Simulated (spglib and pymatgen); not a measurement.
Simulated powder pattern, Fe Kα, λ = 1.93735 Å (kinematic, ideal powder, no thermal factors, no anomalous dispersion; the 14 strongest lines at most, above 1 %, up to 2θ = 90°):

```json
[
 {"2θ (°)": "34.92", "I/Imax (%)": "21"},
 {"2θ (°)": "43.39", "I/Imax (%)": "59"},
 {"2θ (°)": "56.86", "I/Imax (%)": "100"},
 {"2θ (°)": "73.74", "I/Imax (%)": "9.4"},
 {"2θ (°)": "79.62", "I/Imax (%)": "23"},
 {"2θ (°)": "89.62", "I/Imax (%)": "15"},
 {"2θ (°)": "89.99", "I/Imax (%)": "9.9"}
]
```

Task: Which structure gives this pattern?
A. BP, F-43m (No. 216), a = b = c = 4.5321 Å, α = β = γ = 90.00°
B. BN, P6₃/mmc (No. 194), a = b = 2.5124 Å, c = 7.7073 Å, α = β = 90.00°, γ = 120.00°
C. TiB2, P6/mmm (No. 191), a = b = 3.0259 Å, c = 3.2288 Å, α = β = 90.00°, γ = 120.00°
D. TiB, Pnma (No. 62), a = 6.1064 Å, b = 3.0503 Å, c = 4.5589 Å, α = β = γ = 90.00°

Result: C, TiB2, P6/mmm (No. 191), a = b = 3.0259 Å, c = 3.2288 Å, α = β = 90.00°, γ = 120.00°

Other candidates: BP, DFT-relaxed, Materials Project mp-1479; BN, DFT-relaxed, Materials Project mp-984; TiB, DFT-relaxed, Materials Project mp-7857.

Structure: Materials Project mp-1145, relaxed with DFT. (spglib and pymatgen; tolerance 0.01 Å.)
